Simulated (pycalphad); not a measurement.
An equivalent pycalphad script:

```python
from pycalphad import Database, equilibrium, calculate, variables as v
import numpy as np
db = Database('COST507.tdb')
comps = ['SN', 'ZR', 'VA']
phases = ['BCC_A2', 'BCT_A5', 'HCP_A3', 'LIQUID', 'OMEGA', 'SN2ZR', 'SN3ZR5', 'SNZR4']
eq = equilibrium(db, comps, phases, {v.X('ZR'): 0.034, v.T: np.arange(1400, 499, -20), v.P: 101325, v.N: 1}, output=['HM', 'SM'])
```

Source of the numbers: pycalphad with the COST 507 light-alloy database (1999); pressure 1 atm. The database dates from 1999; later assessments differ in places, in temperatures and in the compounds included. Amounts are mole fractions of atoms.

Results at three of the temperatures:

```
T = 1080.00 K, P = 101325 Pa, N = 1 mol of atoms
G = -86609 J/mol, H = 22487 J/mol, S = 101.02 J/(mol K)  (SER reference)
chemical potentials (J/mol): Sn -81337, Zr -236410
phase             fraction      x(Sn)      x(Zr)
LIQUID              1.0000     0.9660     0.0340
```

```
T = 720.00 K, P = 101325 Pa, N = 1 mol of atoms
G = -52393 J/mol, H = 10936 J/mol, S = 87.96 J/(mol K)  (SER reference)
chemical potentials (J/mol): Sn -46138, Zr -230122
phase             fraction      x(Sn)      x(Zr)
LIQUID              0.9420     0.9844     0.0156
SN2ZR               0.0580     0.6667     0.3333
```

```
T = 640.00 K, P = 101325 Pa, N = 1 mol of atoms
G = -45500 J/mol, H = 8456 J/mol, S = 84.31 J/(mol K)  (SER reference)
chemical potentials (J/mol): Sn -38953, Zr -231517
phase             fraction      x(Sn)      x(Zr)
LIQUID              0.9298     0.9886     0.0114
SN2ZR               0.0702     0.6667     0.3333
```

Changes of the phase set, refined by bisection:

| T (K) | phases above | phases below |
|---|---|---|
| 962.1 | liquid | liquid + SN2ZR |
| 502.0 | liquid + SN2ZR | bct (Sn) + SN2ZR |

Database names, with the compositions (at.%) that they take in these runs: SN2ZR: Sn 67 Zr 33.
